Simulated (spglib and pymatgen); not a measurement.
```cif
data_Ga24Pd2Sm4
_chemical_formula_sum 'Sm4 Ga24 Pd2'
_space_group_name_H-M_alt 'P4/nbm :1'
_space_group_IT_number 125
_space_group_name_Hall 'P 4 2 -1ab'
_cell_length_a 6.06926
_cell_length_b 6.06926
_cell_length_c 15.70289
_cell_angle_alpha 90.000
_cell_angle_beta 90.000
_cell_angle_gamma 90.000
loop_
_space_group_symop_operation_xyz
  'x, y, z'
  '-y, x, z'
  '-x, -y, z'
  'y, -x, z'
  'x, -y, -z'
  '-y, -x, -z'
  '-x, y, -z'
  'y, x, -z'
  '-x+1/2, -y+1/2, -z'
  'y+1/2, -x+1/2, -z'
  'x+1/2, y+1/2, -z'
  '-y+1/2, x+1/2, -z'
  '-x+1/2, y+1/2, z'
  'y+1/2, x+1/2, z'
  'x+1/2, -y+1/2, z'
  '-y+1/2, -x+1/2, z'
loop_
_atom_site_label
_atom_site_type_symbol
_atom_site_symmetry_multiplicity
_atom_site_Wyckoff_symbol
_atom_site_fract_x
_atom_site_fract_y
_atom_site_fract_z
_atom_site_occupancy
Sm1 Sm 4 h 0.00000 0.50000 0.25050 1
Ga1 Ga 4 g 0.00000 0.00000 0.18775 1
Ga2 Ga 4 g 0.00000 0.00000 0.34313 1
Ga3 Ga 8 m 0.25080 0.24920 0.08941 1
Ga4 Ga 8 m 0.17178 0.32822 0.42918 1
Pd1 Pd 2 c 0.00000 0.50000 0.00000 1
```

Decompose the zone-centre vibrations into irreducible representations and say which are IR or Raman active.

Point group 4/mmm, 30 atoms in the primitive cell, 90 modes. Γ = 7A1g + 4A2g + 2B1g + 6B2g + 13Eg + 4A1u + 8A2u + 5B1u + 2B2u + 13Eu. Acoustic: A2u + Eu. IR active: 7A2u + 12Eu. Raman active: 7A1g + 2B1g + 6B2g + 13Eg. Silent: 4A2g + 4A1u + 5B1u + 2B2u. (Labels as in phonopy's character tables, standard setting.)

The structure is the DFT-relaxed one (GGA, GGA+U or r2SCAN) of Materials Project entry mp-1193493. By spglib and pymatgen, symprec 0.01 Å.
